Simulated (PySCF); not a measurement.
Gas-phase reaction: 2 GeHCl₃ = GeCl₂ + 2 H + GeCl₄

Computed with PySCF and rigid-rotor harmonic-oscillator thermochemistry at 1 bar. † marks an energy on the PBE0/def2-TZVP geometry and frequencies; other levels use their own. CCSD(T) freezes the core. 6-31G* has spherical d functions here. Open shells (unrestricted): H (multiplicity 2); the rest are closed-shell singlets. Ge: all electrons, no relativistic terms. CCSD(T) isn't extrapolated to the basis-set limit; its ΔH°(298 K) is 485.8 kJ in def2-SVP and 505.5 kJ in def2-TZVPP. The harmonic model lacks anharmonicity and excited electronic states, which grow with temperature; levels with a mode under 35 cm⁻¹ are left out.

| level | ΔE electronic, kJ | ΔH°(298 K), kJ | ΔS°(298 K), J/K | ΔG°(800 K), kJ |
|---|---|---|---|---|
| CCSD(T)/def2-SVP† | 518 | 486 | 215 | 308 |
| CCSD(T)/def2-TZVPP† | 538 | 506 | 215 | 328 |
| HF/6-31G* | 436 | 401 | 216 | 221 |
| PBE0/def2-TZVP | 511 | 479 | 215 | 301 |
| LDA/def2-TZVP† | 559 | 527 | 215 | 349 |
| ωB97X-V/def2-TZVP† | 534 | 502 | 215 | 324 |
ΔH° is lowest at HF/6-31G* and highest at LDA/def2-TZVP†. No reference value is set beside these.
